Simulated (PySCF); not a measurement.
Gas-phase reaction: SnHCl3 + H2 + Sn2O2 ⇌ 3 SnHCl + O2

Method: PySCF energies plus ideal-gas RRHO corrections (1 bar). † marks an energy on the PBE0/def2-TZVP geometry and frequencies; other levels use their own. MP2 and CCSD(T) freeze the core. Open shells (unrestricted): O2 (multiplicity 3); the rest are closed-shell singlets. Sn: scalar-relativistic def2 core potential, no spin-orbit coupling. SnHCl3, Sn2O2, SnHCl: computed as isolated molecules; such fragments, hydroxides, amides, oligomers or adducts are transient or little studied in the gas. MP2 isn't extrapolated to the basis-set limit; its ΔH°(298 K) is 645.2 kJ in def2-SVP and 715.5 kJ in def2-TZVPP. CCSD(T) isn't extrapolated to the basis-set limit; its ΔH°(298 K) is 573.6 kJ in def2-SVP and 647.2 kJ in def2-TZVPP. The harmonic model lacks anharmonicity and excited electronic states, which grow with temperature; levels with a mode under 35 cm⁻¹ are left out. Soft modes under 120 cm⁻¹ make the harmonic entropy rough for SnHCl3. Warning, large T1 diagnostic: Sn2O2 (CCSD(T)/def2-TZVPP†).

ΔH° and ΔS° at 298 K: BLYP/def2-TZVP† 546 kJ, 237 J/K; CCSD(T)/def2-SVP† 574 kJ, 237 J/K; CCSD(T)/def2-TZVPP† 647 kJ, 237 J/K; MP2/def2-SVP† 645 kJ, 237 J/K; PBE/def2-SVP 529 kJ, 231 J/K.

Problem. With the heat capacities included, give log10 K (1 bar) at 600, 1000, 1400, 1600, 2500 K from BLYP/def2-TZVP†, CCSD(T)/def2-SVP†, CCSD(T)/def2-TZVPP†, MP2/def2-SVP†, PBE/def2-SVP.

Solution. 
```tsv
T (K)	BLYP/def2-TZVP†	CCSD(T)/def2-SVP†	CCSD(T)/def2-TZVPP†	MP2/def2-SVP†	PBE/def2-SVP
600	-35.4	-37.8	-44.2	-44.0	-34.3
1000	-16.7	-18.2	-22.0	-21.9	-16.2
1400	-8.8	-9.9	-12.6	-12.5	-8.5
1600	-6.4	-7.3	-9.7	-9.6	-6.2
2500	-0.3	-0.9	-2.4	-2.4	-0.3
```
